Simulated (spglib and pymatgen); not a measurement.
# Dy2Si3Rh in P6₃/mmc

Space group P6₃/mmc (No. 194); a = b = 8.166 Å, c = 7.926 Å, α = β = 90.00°, γ = 120.00°

| atom | site | symmetry | x | y | z |
|---|---|---|---|---|---|
| Dy | 2b | -6m2 | 0.0000 | 0.0000 | 0.2500 |
| Dy | 6h | mm2 | 0.0078 | 0.5039 | 0.2500 |
| Si | 12k | .m. | 0.3322 | 0.1661 | 0.0008 |
| Rh | 4f | 3m. | 0.6667 | 0.3333 | 0.0135 |

**Question.** Decompose the zone-centre vibrations into irreducible representations and say which are IR or Raman active.

**Answer.** Point group 6/mmm, 24 atoms in the primitive cell, 72 modes. Γ = 4A1g + 2A2g + 5B1g + B2g + 5E1g + 7E2g + A1u + 5A2u + 2B1u + 4B2u + 7E1u + 5E2u. Acoustic: A2u + E1u. IR active: 4A2u + 6E1u. Raman active: 4A1g + 5E1g + 7E2g. Silent: 2A2g + 5B1g + B2g + A1u + 2B1u + 4B2u + 5E2u. (Labels as in phonopy's character tables, standard setting.)

Structure: Materials Project mp-1213129, relaxed with DFT. Worked out with spglib and pymatgen to 0.01 Å.
